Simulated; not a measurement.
# Stack of 1T-CoClI under 1T-PbSe2, upper layer turned by 180° in a perpendicular field, part 4 of 4

What dipole does a perpendicular field induce in the stack of 1T-CoClI under 1T-PbSe2, upper layer turned by 180°? A positive field points along +c.

Plane-wave DFT, PBE-D3(BJ), built-in PAW.

So far. Step 11 (Field on, atoms free, field -0.1 V/Å): The dipole is -0.114 e·Å, -0.0807 e·Å from its value without field. Step 12 (Response, atoms relaxed): The induced dipole is that of a conductor 11.28 Å thick.

### 13. A changed input

This step: plane-wave DFT, PBE-D3(BJ), built-in PAW.

A run with a changed input: it repeats the earlier run at 0.03 V/Å with kpoints.mp_grid.grid from [18, 18, 1] to [12, 12, 1], scf.occupations.method from fermi_dirac to methfessel_paxton, scf.occupations.width from 0.02585 to 0.001 and scf.n_extra_bands to 4.

File input.yaml:

```yaml
crystal:
  lattice:
    - [3.8656303758, 0.0, 0.0]
    - [-1.9328151879, 3.3477341071, 0.0]
    - [0.0, 0.0, 27.08017798]
  atoms:
    - { symbol: I, position: [0.6666666667, 0.3333333333, 0.3323464124], spin: 0.19 }
    - { symbol: Co, position: [0.0, 0.0, 0.3920768867], spin: 2.39 }
    - { symbol: Cl, position: [0.3333333333, 0.6666666667, 0.4342868543], spin: 0.15 }
    - { symbol: Se, position: [0.6666666667, 0.3333333333, 0.5412203784] }
    - { symbol: Pb, position: [0.3333333333, 0.6666666667, 0.6042908204] }
    - { symbol: Se, position: [0.0, 0.0, 0.6676535876] }
magnetization:
  spin_polarized: true
kpoints:
  mp_grid: { grid: [12, 12, 1] }
  band_path:
    path: [[0, 0, 0], [0.5, 0, 0], [0.33333333, 0.33333333, 0], [0, 0, 0]]
    npoints: 16
hamiltonian:
  xc: pbe
  dispersion: d3bj
scf:
  occupations: { method: methfessel_paxton, width: 0.001 }
  convergence: { dr2_threshold: 1.0e-10 }
  n_extra_bands: 4
efield:
  axis: 3
  dipole_correction: true
  ramp_position: 0.97
  ramp_width: 0.06
  amplitude: 0.03
output:
  write_potential: true
  write_density: true
  volumetric_format: npy
```

The run is started by

```
$ dft run input.yaml --threads 4 --pin off --max-ram 12288MiB --backend cpu --events-out ev --progress --plain --runs-dir out
```

Numbers of over 12 decimals in the logs are rounded to 6 here.

The program printed:

```text
Warning: the band count 48 (scf.n_extra_bands) hosts the net moment |M| = 2.7300 μB (N_el = 87) but caps the reachable moment at 2·n_bands − N_el = 9.0000 μB, below the 54 bands that the automatic rule leaves for it — a moment growing past the seed, or the majority channel's smearing tail, pins there with fewer empty majority states than that count leaves; raise or omit scf.n_extra_bands unless the cap is intended
[...]
Crystal: 6 atoms, lattice volume = 350.447 Å³
Basis set: ecut = 420 eV, 6895 PW (Γ)
Bands: 48, of which v1, the nominal top of the filled ones, is band 44 counted from 1 (43 counted from 0)
Symmetry: 6 space group operations
k-points: 19 of 144 (time reversal used)
[...]
Starting moments: Σ|m| = 2.73 μB on 3 of 6 sites
[...]
SCF iter   1: F=—  HF=-36564.515998 eV  |F-HF|=—  |Δ(HF+E_count)|=         —  Δρ=1.57e-2 (↑1.57e-2 ↓1.39e-2)  dr2=3.18e0  dr2_m=4.60e-1  M=3.181 μB ∫|m|=3.185 μB  β_m=1.00  ethr=3.10e-3  p=0.024 e·Å  D=1.26e-2 V/Å  ΔV_dip=-0.34 eV  dr2_dipole=1.15e0  V_vac-E_F(+/−)=6.06/5.66 eV  ⟨swp⟩=9.8  Hψ=8788  notcnv=0
[...]
spin=Collinear: Resta preconditioning applied to the charge; magnetization (m = ρ↑ − ρ↓) channel mixes plain (no charge-response kernel on spin).
SCF iter   2: F=—  HF=-36564.287004 eV  |F-HF|=—  |Δ(HF+E_count)|=   2.29e-1  Δρ=2.70e-2 (↑6.70e-3 ↓2.70e-2)  dr2=1.64e1  dr2_m=5.06e-1  M=2.389 μB ∫|m|=2.513 μB  β_m=0.22  ethr=3.10e-3  p=-0.176 e·Å  D=-9.09e-2 V/Å  ΔV_dip=2.46 eV  dr2_dipole=6.64e0  V_vac-E_F(+/−)=7.05/3.85 eV  ⟨swp⟩=2.7  Hψ=2492  notcnv=0  defer=35  recentre
[...]
SCF iter  14: F=—  HF=-36565.366257 eV  |F-HF|=—  |Δ(HF+E_count)|=         —  Δρ=5.62e-4 (↑1.33e-4 ↓5.62e-4)  dr2=2.72e-3  dr2_m=2.62e-4  M=2.958 μB ∫|m|=3.050 μB  β_m=0.82  ethr=4.74e-7  p=-0.012 e·Å  D=-6.22e-3 V/Å  ΔV_dip=0.17 eV  dr2_dipole=6.03e-4  V_vac-E_F(+/−)=5.95/5.03 eV  ⟨swp⟩=2.2  Hψ=2130  notcnv=0  defer=38
[...]
iteration 14: the input's own smearing fills from here on; a Gaussian of 0.001 eV has filled iterations ahead of it
SCF iter  15: F=—  HF=-36565.366153 eV  |F-HF|=—  |Δ(HF+E_count)|=   1.04e-4  S|Δr|=    0.00e0  Δρ=2.44e-4 (↑1.70e-4 ↓2.44e-4)  dr2=2.10e-3  dr2_m=1.03e-5  M=2.958 μB ∫|m|=3.048 μB  β_m=0.91  ethr=4.74e-7  p=-0.011 e·Å  D=-5.90e-3 V/Å  ΔV_dip=0.16 eV  dr2_dipole=6.99e-4  V_vac-E_F(+/−)=5.95/5.04 eV  ⟨swp⟩=2.7  Hψ=2403  notcnv=0  defer=38
[...]
SCF iter  32: F=-36565.366207 eV  HF=-36565.366207 eV  |F-HF|=2.18e-11  |Δ(HF+E_count)|=  4.37e-11  S|Δr|=    0.00e0  Δρ=6.04e-8 (↑4.36e-8 ↓6.04e-8)  dr2=5.60e-11  dr2_m=3.12e-12  M=2.942 μB ∫|m|=3.047 μB  ethr=1.00e-12  p=-0.012 e·Å  D=-6.07e-3 V/Å  ΔV_dip=0.16 eV  dr2_dipole=1.00e-11  V_vac-E_F(+/−)=5.95/5.04 eV  ⟨swp⟩=6.2  Hψ=6495  notcnv=0
SCF 1 converged in 32 iterations: F = -36565.366207 eV  dr2 = 5.60e-11
[...]
this state was not tested for a lower state beside it, because cold or Methfessel-Paxton smearing, or corrected tetrahedra, fill the levels in a way that the test cannot read (fill_not_monotonic; see scf.lower_state_search)
[...]
SCF converged after 32 iterations
Magnetization: 2.9417 μB (44.9709 up, 42.0291 down)
Absolute magnetization: 3.0456 μB (∫|ρ↑−ρ↓|, with the PAW one-centre terms)
[...]
Per-site moments (μB) at R_I (Å): [(0.202203, 1.136988), (2.406924, 1.034348), (0.149336, 1.034348), (-0.00942387, 1.159276), (0.00228278, 1.159276), (-0.013593, 1.161263)]
Free energy (F): -36565.366207 eV
[...]
Internal energy: -36565.366203 eV  (E = F + TS)
E sigma→0 (E₀):  -36565.366206 eV
Entropy (-TS):   -0.000004 eV (-0.001 meV/atom)
Fermi energy:    0.391455 eV
Step filling:    the computed levels leave a gap of 0.0006 eV = 0.6 smearing widths at the electron count; against every level under it full and every level over it empty, smearing changes F+E_penalty+E_count by -8.61e-4 meV and its σ→0 estimate by +2.04e-4 meV
Dipole field:    D = -0.006071 V/Å  (p = -0.011758 e·Å, saw-weighted, corrected)
Work function:   not extracted (applied field tilts the vacuum); planar V_es + V_field profile in the machine report
[...]
--- Band table (eV; the first three rows and the last of 38) ---
  k-point 0 ↑: bands = [... 40 lower, -0.1017, 0.3164, 0.3164, 0.3979, 0.3979, 1.2134, 3.5012, 3.7820]
  k-point 1 ↑: bands = [... 40 lower, -0.2555, -0.0050, 0.0339, 0.2614, 0.3919, 1.5257, 3.8551, 4.0110]
  k-point 2 ↑: bands = [... 40 lower, -0.6313, -0.6010, -0.4430, 0.1361, 0.3374, 1.6836, 4.1071, 4.4752]
  k-point 18 ↓: bands = [... 40 lower, -0.1964, -0.0133, 0.3913, 1.0115, 1.2319, 1.6497, 4.8474, 4.9420]
```

It took 68 s on 4 threads of Arm Neoverse V1, shared host; peak memory 1.3 GiB.

| quantity | this run | earlier run | difference |
| --- | --- | --- | --- |
| dipole along the normal (e·Å) | -0.01176 | -0.008753 | -0.0030 |
| total moment (μB) | 2.942 | 2.966 | -0.024 |

What moves beyond 0.01 in its unit (for the dipole 0.5 % and 5e-5 e·Å): dipole along the normal (-0.00301 e·Å) and total moment (-0.0243 μB).

The change shows in the results, which are not taken further.

### 14. Varying the input

An input spoilt on purpose, to show how the run answers: it repeats the earlier run at 0.03 V/Å with efield.ramp_position from 0.97 to 0.463, and scf.max_iter set to 75.

input.yaml, as its differences from that of step 13:

```diff
@@ -15,3 +15,3 @@
 kpoints:
-  mp_grid: { grid: [12, 12, 1] }
+  mp_grid: { grid: [18, 18, 1] }
   band_path:
@@ -23,5 +23,5 @@
 scf:
-  occupations: { method: methfessel_paxton, width: 0.001 }
+  occupations: { method: fermi_dirac, width: 0.02585 }
   convergence: { dr2_threshold: 1.0e-10 }
-  n_extra_bands: 4
+  max_iter: 75
 efield:
@@ -29,3 +29,3 @@
   dipole_correction: true
-  ramp_position: 0.97
+  ramp_position: 0.463
   ramp_width: 0.06
```

The program printed:

```text
[...]
Crystal: 6 atoms, lattice volume = 350.447 Å³
Basis set: ecut = 420 eV, 6895 PW (Γ)
Bands: 54, of which v1, the nominal top of the filled ones, is band 44 counted from 1 (43 counted from 0)
Symmetry: 6 space group operations
k-points: 37 of 324 (time reversal used)
[...]
Starting moments: Σ|m| = 2.73 μB on 3 of 6 sites
[...]
SCF iter   1: F=—  HF=-36563.512883 eV  |F-HF|=—  |Δ(HF+E_count)|=         —  Δρ=1.52e-2 (↑1.52e-2 ↓1.51e-2)  dr2=2.77e0  dr2_m=5.00e-1  M=3.177 μB ∫|m|=3.185 μB  β_m=1.00  ethr=3.10e-3  p=-0.665 e·Å  D=-3.43e-1 V/Å  ΔV_dip=9.30 eV  dr2_dipole=5.10e0  V_vac-E_F(+/−)=-3.54/-3.01 eV  ⟨swp⟩=10.3  Hψ=19073  notcnv=0  defer=2
[...]
SCF iter  16: F=-36563.952236 eV  HF=-36563.952236 eV  |F-HF|=6.55e-11  |Δ(HF+E_count)|=  7.28e-12  Δρ=3.80e-8 (↑2.83e-8 ↓3.80e-8)  dr2=2.62e-11  dr2_m=8.70e-13  M=2.840 μB ∫|m|=2.889 μB  ethr=1.00e-12  p=-0.686 e·Å  D=-3.54e-1 V/Å  ΔV_dip=9.59 eV  dr2_dipole=6.35e-14  V_vac-E_F(+/−)=-2.93/-2.72 eV  ⟨swp⟩=12.4  Hψ=16081  notcnv=0
WARN: efield: at this solve's end the planar-averaged density reaches 1.54e0 e/Å³ inside the ramp window [0.4261, 0.5599] (bound 1e-5 e/Å³); the window's nearer edge stands 0.00 Å from this solve's nearest atom along the axis. Its free energy, forces, stress, dipole, levels and responses can be off, and this figure does not tell by how much. The cell may have no vacuum along `efield.axis`. A short vacuum, a low `basis.ecutwfc` or `basis.ecutrho_ratio` and negative occupations (`scf.occupations.method`) can put density there. See the manual's quickstart, § The vacuum guard
SCF 1 converged in 16 iterations: F = -36563.952236 eV  dr2 = 2.62e-11
[...]
SCF converged after 16 iterations
Magnetization: 2.8401 μB (44.9200 up, 42.0800 down)
Absolute magnetization: 2.8877 μB (∫|ρ↑−ρ↓|, with the PAW one-centre terms)
[...]
Per-site moments (μB) at R_I (Å): [(0.107786, 1.136988), (2.361455, 1.034348), (0.186346, 1.034348), (0.00374681, 1.159276), (0.00172573, 1.159276), (0.00667439, 1.161263)]
Free energy (F): -36563.952236 eV
[...]
Internal energy: -36563.943639 eV  (E = F + TS)
E sigma→0 (E₀):  -36563.947938 eV
Entropy (-TS):   -0.008597 eV (-1.433 meV/atom)
Fermi energy:    0.254060 eV
Dipole field:    D = -0.354059 V/Å  (p = -0.685703 e·Å, saw-weighted, corrected)
Work function:   not extracted (applied field tilts the vacuum); planar V_es + V_field profile in the machine report
[...]
Vacuum region:   at the solve's end the planar-averaged density reaches 1.54e0 e/Å³ inside the ramp window [0.4261, 0.5599] (bound 1e-5 e/Å³)
[...]
--- Band table (eV; the first three rows and the last of 74) ---
  k-point 0 ↑: bands = [... 40 lower, -0.6644, 0.0592, 0.0592, 0.4731, 0.4731, 0.9702, 3.0760, 4.3484, ... 6 higher]
  k-point 1 ↑: bands = [... 40 lower, -0.6931, -0.1600, 0.0451, 0.3450, 0.4516, 1.1199, 3.2917, 4.4078, ... 6 higher]
  k-point 2 ↑: bands = [... 40 lower, -0.7566, -0.5103, 0.0025, 0.0310, 0.3970, 1.3258, 3.6956, 4.4396, ... 6 higher]
  k-point 36 ↓: bands = [... 40 lower, 0.0273, 0.1868, 0.6295, 0.6618, 1.3360, 1.8569, 4.5357, 4.7660, ... 6 higher]
```

Run time: 96 s. Hardware: 4 threads; peak memory 1.8 GiB.

| quantity | this run | earlier run | difference |
| --- | --- | --- | --- |
| dipole along the normal (e·Å) | -0.6857 | -0.008753 | -0.68 |
| total moment (μB) | 2.840 | 2.966 | -0.13 |

What moves beyond 0.01 in its unit (for the dipole 0.5 % and 5e-5 e·Å): dipole along the normal (-0.677 e·Å) and total moment (-0.126 μB).

With the ramp this near the atoms the program warns of density in it; these numbers are not the system's.

### 15. Outcome

| Item | Value |
| --- | --- |
| gap without field | none |
| work function, upper face | 5.75 eV |
| step between the vacuum levels | 0.459 eV |
| equivalent conductor thickness, atoms held | 11.2 Å |
| equivalent conductor thickness, atoms relaxed | 11.3 Å |

**Reading.** The induced dipole equals that of a perfect conductor 11.23 Å thick, while the outer atoms lie 9.08 Å apart. The two faces differ: the vacuum level above lies 0.46 eV higher than the one below. Letting the atoms follow the field adds 0.05 Å to the equivalent conductor thickness: the ionic part of the response. There is no gap over 0.03 eV, with or without the field. For an open d or f shell that can be the fault of a semilocal functional without a Hubbard term. The magnetic order is the one reached from the typed start; other orders were not compared. Spin-orbit coupling is left out, which matters for the bands of elements this heavy.

[Logs are printed without paths, hosts, clocks, repeated set-up lines and the standing remarks that a program may print on its own settings, such as how far it seeks lower states.]

[Hosts, paths, dates, database ids (printed as entryN), source tags and the programs' standing remarks are cut or masked in the printed files.]

[Maps of the electrostatic potential energy from the program leave out the sawtooth potential of an applied field or a dipole correction, so their vacuum need not be flat; planar profiles and work functions include it.]
